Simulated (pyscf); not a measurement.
Single points on ωB97X-D3(BJ)/def2-SVP structures (PySCF, gas phase).

Task: Estimate by transition-state theory the rate constant of H₃C–Mg–SH + CH₄ → H₃C–Mg–CH₃ + H₂S (singlet surface; Mg–S, C–H broken, C–Mg, H–S formed) at 600 K, with ωB97M-D3(BJ)/def2-TZVP energies (ideal gas, 1 atm, RRHO with modes under 100 cm⁻¹ raised to 100, one conformer, R ln 2 for chiral ones without a mode under 150 cm⁻¹; no tunnelling).

Result: The electronic barrier is 40.2 kcal/mol and the thermal terms add +15.4, so ΔG‡ = 55.6 kcal/mol. With k_BT/h = 1.25e+13 s⁻¹ and RT = 1.192 kcal/mol, and a volume of 8.18e-20 cm³ per molecule at 1 atm, k = 5.8e-27 cm³ molecule⁻¹ s⁻¹. Wigner's tunnelling factor for 904i cm⁻¹ would be 1.20. A shift of 1 kcal/mol in the barrier changes k by a factor 2.3. On the reactant side the descent ends in a complex (not fully relaxed), 4.2 kcal/mol under the separated species and 43.3 kcal/mol under the saddle at ωB97X-D3(BJ)/def2-TZVP. On the product side the descent ends in an adduct with a Mg–S contact, 10.6 kcal/mol under the separated species and 9.9 kcal/mol under the saddle at ωB97X-D3(BJ)/def2-TZVP. What is counted as broken (Mg–S) persists as a longer contact in the product adduct; parting that adduct is a step of its own. One saddle was located; it need not be the lowest between these sides.
